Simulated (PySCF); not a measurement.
Gas-phase reaction: Ge(OH)4 = GeH4 + 2 O2

Method: PySCF energies plus ideal-gas RRHO corrections (1 bar). † marks an energy on the PBE0/def2-TZVP geometry and frequencies; other levels use their own. MP2 freezes the core. 6-31G* has spherical d functions here. Open shells (unrestricted): O2 (multiplicity 3); the rest are closed-shell singlets. Ge: all electrons, no relativistic terms. Ge(OH)4: computed as isolated molecules; such fragments, hydroxides, amides, oligomers or adducts are transient or little studied in the gas. MP2 isn't extrapolated to the basis-set limit.

| level | ΔH°(298 K), kJ |
|---|---|
| HF/6-31G* | 806 |
| MP2/def2-TZVPP† | 1137 |
| PBE0/def2-TZVP | (withheld) |
| LDA/def2-TZVP† | 1085 |
| ωB97X-V/def2-TZVP† | (withheld) |

Question: Some entries are withheld; supply them.

Answer: 
- PBE0/def2-TZVP, ΔH°(298 K), kJ: 988
- ωB97X-V/def2-TZVP†, ΔH°(298 K), kJ: 1004
